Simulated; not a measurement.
Input file for the program: U-wB97M-V/def2-TZVPP on AlF (SMILES [F][Al]), 2S+1 = 1, a spin state set in the input, which need not be the lowest.

Input for the program:
```yaml
crystal:
  periodic: [false, false, false]
  atoms:
    - {symbol: F, position_ang: [-0.00000000, -0.00000000, -0.98777029]}
    - {symbol: Al, position_ang: [0.00000000, 0.00000000, 0.68384097]}
basis:
  gaussian:
    orbitals: def2-TZVPP
hamiltonian:
  xc: {name: wB97M-V}
magnetization: {spin_polarized: true, initial_magnetization: 0}
```

Program output:

```
WARN dft: RAYON_NUM_THREADS=2 ignored (pool sized by the plan → 2); use --threads N
Functional definition: wB97M-V
integrals: 0.02 GiB planned
428 factors; their error is unknown
integrals: 0.05 GiB planned
90 factors; integrals over basis functions are off by at most 7.5e-5 eV
mean field: 0.29 GiB planned
mean field evaluation 1: about -9313.3028 eV, gradient 2.8e1 eV
mean field evaluation 2: about -9311.5449 eV, gradient 4.1e1 eV
mean field evaluation 4: about -9315.9038 eV, gradient 2.3e-1 eV
mean field evaluation 8: about -9315.9158 eV, gradient 4.2e-3 eV
mean field -9315.91578958 eV, -342.3535907124 hartree, gradient 2.9e-5 eV, S^2 0.000000; 0 other end points of the search recorded, 0 dependent functions left out
reference -9315.91581924 eV, -342.3535918024 hartree; 11, 11 occupied and 62, 62 virtual orbitals, 428 factors
Total energy: -9315.91581924 eV, -342.3535918024 hartree
```

Self-consistency was reached.

Cost: very roughly 1.6 core-seconds.
